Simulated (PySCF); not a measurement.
A run for PySCF: R-B3LYP/6-31G* on CH6BFSi (SMILES CB(F)[SiH3]), a point of a torsion scan.

```python
from pyscf import gto, scf, dft, mp
from pyscf.data.elements import chemcore

mol = gto.M(
    atom='''
    C     1.56714847    0.20240229   -0.15729166
    B     0.24402809   -0.31418505    0.53617571
    F     0.42502261   -1.03123614    1.63970076
    Si   -1.60039338   -0.01637038   -0.12349386
    H     2.12979887   -0.64607453   -0.55027292
    H     2.22848116    0.68256022    0.56411050
    H     1.39995618    0.89356152   -0.97858336
    H    -2.64442830   -0.21582302    0.88841843
    H    -1.93413637   -0.91950312   -1.23550628
    H    -1.79503893    1.34264548   -0.64902088
    ''',
    basis='6-31g*',
    cart=True,
    charge=0, spin=0, verbose=3, max_memory=1800)
mf = dft.RKS(mol, xc='b3lyp')
mf.conv_tol = 1e-8
mf.max_cycle = 100
mf.kernel()
if not mf.converged:
    mf = mf.newton().run(mf.mo_coeff, mf.mo_occ)
```

Output:

```
converged SCF energy = -455.947310983299
```

Self-consistency was reached.

Cost: about 14 core-seconds (a rough figure).
